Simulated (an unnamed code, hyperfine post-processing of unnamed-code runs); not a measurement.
# From spin density to shift: 7Li in LiGdSe2

A spin-polarised calculation (DFT, PBEsol+U, plane-wave PAW, default files (PAW set soft_2), collinear spin, scalar-relativistic; the unnamed code) with all Gd moments parallel (S = 3.5 each) puts a spin density ρ↑ − ρ↓ of -0.01252 e/Å³, counted along the moments, at one Li nucleus (12 Gd through links of 89° (12) and 179° (6)). Take g = 2, spin-only moments and Θ = 0 K (a pure Curie law); γ/2π of 7Li is 16.5483 MHz/T.

**Task.** Find the contact field, the hyperfine constant and the contact shift at 298 K and 250 K, supposing that the crystal is a paramagnet with these local moments at both.

1. A spin density ρ_s carries a moment density μB ρ_s, and the contact field is B_c = (2μ₀/3) μB ρ_s. For 1 e/Å³ that is 7.769 T, so B_c = -0.09727 T.

2. With H = A S·I summed over the ions, A = γB_c/(2πS) = 16.5483 × −0.09727 / 3.5 = -0.460 MHz.

3. In a field B0 the paramagnet reaches only a fraction of saturation, M/M_sat = g μB (S + 1) B0 / [3 k_B (T − Θ)]. At 298 K this is 6.7622e-03 per tesla, or 4.77 % at 7.05 T.

4. The shift is that fraction of B_c over B0, so B0 drops out: δ = -0.09727 × 6.7622e-03 × 10⁶ = -658 ppm at 298 K.

5. At 250 K it scales by (298 − Θ)/(250 − Θ) = 1.192, to -784 ppm.

6. The sign says that the spin at the nucleus is opposite to the Gd moments, as where spin polarisation outweighs delocalisation. Over this level and the 2 others of the session's ladder with the same moment and an open gap (any hybrids aside), the field runs from -0.121 to -0.0856 T. Orbital and pseudocontact parts are not included.

Wall times in the study that this comes from, which may hold more runs than are used here (unnamed code, LiGdSe2, 8 atoms), all on 4 threads of Arm Neoverse V2, shared host:

| run | level | k-mesh | cutoff | runs | wall time |
| --- | --- | --- | --- | --- | --- |
| relaxation of atoms and fields at the nuclei | PBEsol+U, spin-polarised | 6×6×6 | 420 eV | 1 | 99 s |
| SCF and fields at the nuclei | PBEsol+U, spin-polarised | 6×6×6 | 420 eV | 2 | 29 to 58 s each |
| SCF and fields at the nuclei | r2SCAN+U, spin-polarised | 6×6×6 | 500 eV | 1 | 2 min |
| SCF and fields at the nuclei | LDA+U, spin-polarised | 6×6×6 | 420 eV | 1 | 46 s |
| SCF and fields at the nuclei | HSE06, spin-polarised | 4×4×4 | 420 eV | 1 | 3.3 min |
| SCF and fields at the nuclei (altered settings) | r2SCAN+U, spin-polarised | 6×6×6 | 500 eV | 1 | 2.5 min |
| SCF and fields at the nuclei (altered settings) | LDA+U, spin-polarised | 6×6×6 | 420 eV | 1 | 49 s |

[Hosts, paths, dates, database ids (printed as entryN), source tags and the programs' standing remarks are cut or masked in the printed files.]
